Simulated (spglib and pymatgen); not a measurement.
# CsVBr$_{3}$: one structure

The cell below is in an arbitrary setting: basis, origin, orientation and order of atoms are not standard.

```
CELL_PARAMETERS angstrom
     -5.41060     8.28766     1.46152
     -8.81825     3.39142    -3.29131
     -4.03713     3.41438     5.49711
ATOMIC_POSITIONS crystal
  Br 0.31929 0.26294 0.91484
  Br 0.13751 0.94472 0.77840
  Br 0.66018 0.42205 0.25573
  Br 0.13751 0.94472 0.25573
  Br 0.31929 0.26294 0.43751
  Br 0.79662 0.78561 0.43751
  Cs 0.81174 0.77049 0.92995
  Cs 0.64507 0.43716 0.76328
  V  0.72840 0.10383 0.34662
  V  0.22840 0.10383 0.84662
```

Problem. What is the symmetry of this crystal? Give space group, standard cell and sites.

Solution. Hexagonal, point group 6/mmm, Pearson symbol hP10; the primitive cell holds 10 atoms. Sites, in one of the equivalent choices of origin:

Space group P6₃/mmc (No. 194); a = 7.6272 Å, b = 7.6272 Å, c = 6.4747 Å, α = 90.00°, β = 90.00°, γ = 120.00°

| atom | site | symmetry | x | y | z |
|---|---|---|---|---|---|
| Cs | 2d | -6m2 | 0.6667 | 0.3333 | 0.2500 |
| V | 2a | -3m. | 0.0000 | 0.0000 | 0.0000 |
| Br | 6h | mm2 | 0.1591 | 0.3182 | 0.2500 |

The structure is the DFT-relaxed one (GGA, GGA+U or r2SCAN) of Materials Project entry mp-23038. Worked out with spglib and pymatgen to 0.01 Å.
